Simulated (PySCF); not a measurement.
SiClI₃, SMILES I[Si](I)(I)Cl.

Coordinates come from a PBE-D3(BJ)/def2-SVP optimisation. The def2 effective core potentials stand for the cores of I; spin–orbit coupling is left out.

All values below come from PBE/def2-TZVP in PySCF.

Isolated molecule, no solvent.

Computed frontier levels, gap, dipole moment and polarisability:
| Property | Value |
|---|---|
| highest occupied level | -6.63 eV |
| lowest empty level | -3.34 eV |
| orbital gap | 3.29 eV |
| dipole moment | 0.47 D |
| quadrupole, principal values (traceless, Buckingham form, about the centre of nuclear charge) | -3.36, 1.68, 1.68 D·Å |
| mean static polarisability | 138.9 bohr³ (20.58 Å³) |
| polarisability, principal values | 116.2, 150.3, 150.3 bohr³ |
